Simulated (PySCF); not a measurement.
Gas-phase reaction: H₃SiSiCl₃ + 3 HCl = Si₂H₆ + 6 Cl

Method: PySCF energies plus ideal-gas RRHO corrections (1 bar). † marks an energy on the PBE0/def2-TZVP geometry and frequencies; other levels use their own. CCSD(T) freezes the core. 6-31G* has spherical d functions here. Open shells (unrestricted): Cl (multiplicity 2); the rest are closed-shell singlets. Spin-orbit splitting is ignored; it lowers the true energy and changes the entropy of Cl. B3LYP is the form with VWN-RPA correlation. H₃SiSiCl₃: computed as isolated molecules; such fragments, hydroxides, amides, oligomers or adducts are transient or little studied in the gas. CCSD(T) isn't extrapolated to the basis-set limit.

```
level              ΔH°(298 K), kJ
-----------------  --------------
B3LYP/6-31G*                 1354
B3LYP/def2-TZVP†                ?
BLYP/def2-TZVP†                 ?
CCSD(T)/def2-SVP†            1345
HF/6-31G*                     946
M06-2X/def2-TZVP†            1533
PBE0/def2-QZVP†              1529
PBE0/def2-SVP†                  ?
PBE0/def2-TZVP                  ?
LDA/def2-TZVP†               1805
```

**Question.** Some entries are withheld; supply them.

**Answer.** 
- B3LYP/def2-TZVP†, ΔH°(298 K), kJ: 1439
- BLYP/def2-TZVP†, ΔH°(298 K), kJ: 1435
- PBE0/def2-SVP†, ΔH°(298 K), kJ: 1481
- PBE0/def2-TZVP, ΔH°(298 K), kJ: 1520
